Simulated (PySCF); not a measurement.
Gas-phase reaction: GaCl + 3 F ⇌ GaF3 + Cl

Computed with PySCF and rigid-rotor harmonic-oscillator thermochemistry at 1 bar. † marks an energy on the PBE0/def2-TZVP geometry and frequencies; other levels use their own. MP2 freezes the core. 6-31G* has spherical d functions here. Open shells (unrestricted): F (multiplicity 2), Cl (multiplicity 2); the rest are closed-shell singlets. Spin-orbit splitting is ignored; it lowers the true energy and changes the entropy of F, Cl. B3LYP is the form with VWN-RPA correlation. Ga: all electrons, no relativistic terms. MP2 isn't extrapolated to the basis-set limit.

```csv
level,"ΔH°(298 K), kJ"
B3LYP/6-31G*,?
BLYP/def2-TZVP†,?
HF/6-31G*,-600
M06-2X/def2-TZVP†,-941
MP2/def2-SVP†,-984
PBE/def2-SVP,?
PBE/def2-TZVP†,?
PBE0/def2-QZVP†,-902
r2SCAN/def2-TZVP†,-931
LDA/def2-TZVP†,-1122
ωB97M-V/def2-TZVP†,-910
```

Question: Some entries are withheld; supply them.

Answer: 
- B3LYP/6-31G*, ΔH°(298 K), kJ: -892
- BLYP/def2-TZVP†, ΔH°(298 K), kJ: -917
- PBE/def2-SVP, ΔH°(298 K), kJ: -963
- PBE/def2-TZVP†, ΔH°(298 K), kJ: -946
